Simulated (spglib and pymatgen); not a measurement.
A powder of TiOF is tetragonal.

Simulated powder pattern, Ag Kα, λ = 0.560885 Å (kinematic, ideal powder, no thermal factors, no anomalous dispersion; the 18 strongest lines at most, above 1 %, up to 2θ = 30°):

| 2θ (°) | I/Imax (%) |
|---|---|
| 8.17 | 89 |
| 11.24 | 100 |
| 13.92 | 5.8 |
| 15.93 | 99 |
| 16.39 | 45 |
| 17.93 | 39 |
| 19.92 | 38 |
| 22.60 | 29 |
| 22.93 | 55 |
| 24.07 | 15 |
| 24.69 | 3.4 |
| 25.31 | 16 |
| 26.64 | 3.5 |
| 27.20 | 1.7 |
| 28.04 | 26 |
| 29.52 | 7.2 |

Task: Assign Miller indices and find the cell.

Result: Centring P, a = b = 2.862 Å, c = 3.935 Å, α = β = γ = 90.00°. Lines: 8.17° (001), 11.24° (100), 13.92° (101), 15.93° (110), 16.39° (002), 17.93° (111), 19.92° (102), 22.60° (200), 22.93° (112), 24.07° (201), 24.69° (003), 25.31° (210), 26.64° (211), 27.20° (103), 28.04° (202), 29.52° (113). The structure behind the pattern has space group P4/mmm (No. 123); the lines alone need not fix it.

Coordinates from mp-753657 of the Materials Project (computed, not measured). (spglib and pymatgen; tolerance 0.01 Å.)
